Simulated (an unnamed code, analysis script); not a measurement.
Records of electronic-structure calculations. Some values are withheld and marked by numbers in brackets.

**MnS: E(q) by the generalised Bloch theorem**

Symmetry: Fm-3m, No. 225, cubic system. The conventional cell has a = 5.209 Å, b = 5.209 Å, c = 5.209 Å, α = 90.00°, β = 90.00°, γ = 90.00°. Nearest to Mn lie 6 S at 2.60 Å. S has 6 Mn at 2.60 Å nearest. Farther neighbours and most contacts between anions are not listed.

```yaml
method: LDA, PAW set soft_1 (files made for PBE); spin spirals by the generalised Bloch theorem, no spin–orbit coupling (and 2 further levels or steps)
program: the unnamed code and analysis script 1
settings_of_one_run: cutoff 420 eV, 12×12×12 k-mesh, Fermi-Dirac occupations, smearing width 0.05 eV, cone angle 90 °, wavevectors 11, starting moments 4.05 0 μB
notes: The database entry behind the starting cell differs from later determinations by our own check (an axis about 0.2 % short against later determinations). The fit misses by 0.55 % of the energy range, so the shells describe the path well, though few points can’t fix distant couplings. Without a U, semilocal functionals delocalise the d or f electrons of such compounds, which shrinks moments, overestimates superexchange, narrows or closes the gap and can change the order. In doubt: the program’s search for lower states was switched off, so a lower magnetic state than those reached may exist.
lowest_point_of_the_path: [1]
highest_point: 0 meV a magnetic atom
j_of_the_nearest_shell: -0.683 meV
mean_field_temperature: 378 K
```

**Question.** What are the withheld values?

[1] lowest point of the path (MnS): q = (0.5, 0.5, 0.5), -105 meV a magnetic atom from q = 0. The state at q = (0.5, 0.5, 0.5) lies 105 meV a magnetic atom below the ferromagnetic start, so that start is not the lowest state; a flat spiral with q made of halves, on one magnetic atom a cell, is a collinear order of a doubled cell.

Measured cost of this study's runs, whether or not they are used above (unnamed code, MnS, 2 atoms, cutoff 420 eV), on shared hosts:

| run | level | k-mesh | hardware | runs | wall time |
| --- | --- | --- | --- | --- | --- |
| SCF | LDA, spin-polarised | 6×6×6 | 1 thread of Arm Neoverse V2 | 1 | 1.6 s |
| SCF, from a saved state | LDA, spin-polarised | 13×13×13 | 2 threads of Arm Neoverse V2 | 1 | 2.1 s |
| SCF, from a saved state | LDA, spin spiral | 12×12×12 | 1 thread of Arm Neoverse V2 | 11 | 15 s to 4.1 min each |

Each time is that of one step. Some steps read the files of earlier runs, which need not all be listed here.

[Logs and program files are shortened in this print: banners, set-up blocks, solver, clock and traceback lines can be left out without a mark of their own.]

[Logs are printed without paths, hosts, clocks, repeated set-up lines and the standing remarks that a program may print on its own settings, such as how far it seeks lower states.]

[Hosts, paths, dates, database ids (printed as entryN), source tags and the programs' standing remarks are cut or masked in the printed files.]
